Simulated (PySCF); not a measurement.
Gas-phase reaction: Ge2O2 = 2 GeO

Energies from PySCF, thermal terms from the rigid-rotor harmonic-oscillator model, ideal gas at 1 bar. † marks an energy on the PBE0/def2-TZVP geometry and frequencies; other levels use their own. CCSD(T) freezes the core. 6-31G* has spherical d functions here. All species are closed-shell singlets. B3LYP is the form with VWN-RPA correlation. Ge: all electrons, no relativistic terms. Ge2O2: computed as isolated molecules; such fragments, hydroxides, amides, oligomers or adducts are transient or little studied in the gas. CCSD(T) isn't extrapolated to the basis-set limit; its ΔH°(298 K) is 170.7 kJ in def2-SVP and 213.9 kJ in def2-TZVPP. The harmonic model lacks anharmonicity and excited electronic states, which grow with temperature; levels with a mode under 35 cm⁻¹ are left out. Warning, large T1 diagnostic: GeO (CCSD(T)/def2-TZVPP†).

ΔH° and ΔS° at 298 K: B3LYP/6-31G* 198 kJ, 148 J/K; B3LYP/def2-TZVP† 203 kJ, 150 J/K; CCSD(T)/def2-TZVPP† 214 kJ, 150 J/K; HF/def2-TZVP† 275 kJ, 150 J/K.

Q: With the heat capacities included, give log10 K (1 bar) at 600, 800, 1000, 1200, 2000 K from B3LYP/6-31G*, B3LYP/def2-TZVP†, CCSD(T)/def2-TZVPP†, HF/def2-TZVP†.

A: 
```json
[
 {"T (K)": "600", "B3LYP/6-31G*": "-9.6", "B3LYP/def2-TZVP†": "-9.9", "CCSD(T)/def2-TZVPP†": "-10.8", "HF/def2-TZVP†": "-16.1"},
 {"T (K)": "800", "B3LYP/6-31G*": "-5.4", "B3LYP/def2-TZVP†": "-5.6", "CCSD(T)/def2-TZVPP†": "-6.3", "HF/def2-TZVP†": "-10.2"},
 {"T (K)": "1000", "B3LYP/6-31G*": "-2.8", "B3LYP/def2-TZVP†": "-3.0", "CCSD(T)/def2-TZVPP†": "-3.5", "HF/def2-TZVP†": "-6.7"},
 {"T (K)": "1200", "B3LYP/6-31G*": "-1.2", "B3LYP/def2-TZVP†": "-1.3", "CCSD(T)/def2-TZVPP†": "-1.7", "HF/def2-TZVP†": "-4.4"},
 {"T (K)": "2000", "B3LYP/6-31G*": "2.1", "B3LYP/def2-TZVP†": "2.1", "CCSD(T)/def2-TZVPP†": "1.8", "HF/def2-TZVP†": "0.2"}
]
```
